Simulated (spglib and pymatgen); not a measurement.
Simulated powder pattern, Cu Kα1, λ = 1.54056 Å (kinematic, ideal powder, no thermal factors, no anomalous dispersion; the 14 strongest lines at most, above 1 %, up to 2θ = 90°):

| 2θ (°) | I/Imax (%) |
|---|---|
| 7.95 | 100 |
| 24.00 | 8.3 |
| 31.89 | 22 |
| 32.19 | 8.5 |
| 33.17 | 78 |
| 37.00 | 51 |
| 39.45 | 29 |
| 40.56 | 17 |
| 42.19 | 23 |
| 54.83 | 34 |
| 55.39 | 9.1 |
| 63.09 | 14 |
| 65.61 | 11 |
| 70.38 | 19 |

Q: Which structure gives this pattern?
A) Zr2Al3C4, P6₃/mmc (No. 194), a = b = 3.3456 Å, c = 22.2253 Å, α = β = 90.00°, γ = 120.00°
B) Zr3Al3C5, P6₃/mmc (No. 194), a = b = 3.3475 Å, c = 27.6224 Å, α = β = 90.00°, γ = 120.00°
C) Zr4(AlC2)3, P6₃/mmc (No. 194), a = b = 3.3473 Å, c = 33.0370 Å, α = β = 90.00°, γ = 120.00°
D) Tb4ZrAl15, R-3m, hexagonal axes (No. 166), a = b = 6.0691 Å, c = 36.0416 Å, α = β = 90.00°, γ = 120.00°

A: A, Zr2Al3C4, P6₃/mmc (No. 194), a = b = 3.3456 Å, c = 22.2253 Å, α = β = 90.00°, γ = 120.00°

Other candidates: Zr4(AlC2)3, DFT-relaxed, Materials Project mp-569326; Tb4ZrAl15, DFT-relaxed, Materials Project mp-1106409; Zr3Al3C5, DFT-relaxed, Materials Project mp-570419.

Coordinates from mp-567748 of the Materials Project (computed, not measured). By spglib and pymatgen, symprec 0.01 Å.
